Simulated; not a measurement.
A run for the program: R-wB97M-V/def2-TZVPPD on CH3NO (SMILES NC=O) with ghost functions, monomers drawn apart or pushed together. Files ending in .json are basis or fitting sets from the Basis Set Exchange.

Input for the program:
```yaml
crystal:
  periodic: [false, false, false]
  atoms:
    - {symbol: N, position_ang: [-0.56133426, 0.57733887, 4.45073460]}
    - {symbol: C, position_ang: [0.20971150, -0.28401221, 5.15359783]}
    - {symbol: O, position_ang: [0.17301647, -0.43892894, 6.35455176]}
    - {symbol: H, position_ang: [-1.23092391, 1.14832333, 4.94067907]}
    - {symbol: H, position_ang: [-0.47667195, 0.65106137, 3.44843542]}
    - {symbol: H, position_ang: [0.90043428, -0.85156925, 4.50229914]}
basis:
  gaussian:
    orbitals: def2-TZVPPD.json
    ghost_atoms:
      - {symbol: P, position_ang: [0.16397396, 0.56537248, -0.26263682]}
      - {symbol: H, position_ang: [1.43979831, 0.92575185, -0.75946800]}
      - {symbol: H, position_ang: [0.14944184, -0.69933217, -0.89887504]}
      - {symbol: H, position_ang: [-0.54722378, 1.21843160, -1.29842218]}
hamiltonian:
  xc: {name: wB97M-V}
scf: {lower_state_search: off}
```

The head of its log:

```
Functional definition: wB97M-V
[...]
these checks for a lower state are left out or cut short: stability, starts, cluster_reference, orbital_swaps, neighbouring_geometries, increment
integrals: 0.21 GiB planned
1181 factors; their error is unknown
integrals: 0.25 GiB planned
354 factors; integrals over basis functions are off by at most 3.8e-5 eV
mean field: 1.64 GiB planned
mean field evaluation 1: about -4618.7180 eV, gradient 5.3e1 eV
mean field evaluation 2: about -4617.7718 eV, gradient 6.0e1 eV
```

### Question
Predict the final total energy.

### Answer
-169.9107 hartree.
